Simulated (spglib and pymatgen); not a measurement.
```cif
data_Ce12N4S12
_chemical_formula_sum 'Ce12 S12 N4'
_space_group_name_H-M_alt 'Pnma'
_space_group_IT_number 62
_space_group_name_Hall '-P 2ac 2n'
_cell_length_a 12.10287
_cell_length_b 4.08421
_cell_length_c 13.03523
_cell_angle_alpha 90.000
_cell_angle_beta 90.000
_cell_angle_gamma 90.000
loop_
_atom_site_label
_atom_site_type_symbol
_atom_site_symmetry_multiplicity
_atom_site_Wyckoff_symbol
_atom_site_fract_x
_atom_site_fract_y
_atom_site_fract_z
_atom_site_occupancy
Ce1 Ce 4 c 0.09323 0.25000 0.62552 1
Ce2 Ce 4 c 0.22958 0.25000 0.86925 1
Ce3 Ce 4 c 0.03453 0.25000 0.15237 1
S1 S 4 c 0.14208 0.75000 0.00236 1
S2 S 4 c 0.07418 0.25000 0.39336 1
S3 S 4 c 0.26632 0.25000 0.20495 1
N1 N 4 c 0.05333 0.25000 0.79763 1
```

Question: Decompose the zone-centre vibrations into irreducible representations and say which are IR or Raman active.

Answer: Point group mmm, 28 atoms in the primitive cell, 84 modes. Γ = 14Ag + 7B1g + 14B2g + 7B3g + 7Au + 14B1u + 7B2u + 14B3u. Acoustic: B1u + B2u + B3u. IR active: 13B1u + 6B2u + 13B3u. Raman active: 14Ag + 7B1g + 14B2g + 7B3g. Silent: 7Au. (Labels as in phonopy's character tables, standard setting.)

The structure is the DFT-relaxed one (GGA, GGA+U or r2SCAN) of Materials Project entry mp-543033. By spglib and pymatgen, symprec 0.01 Å.
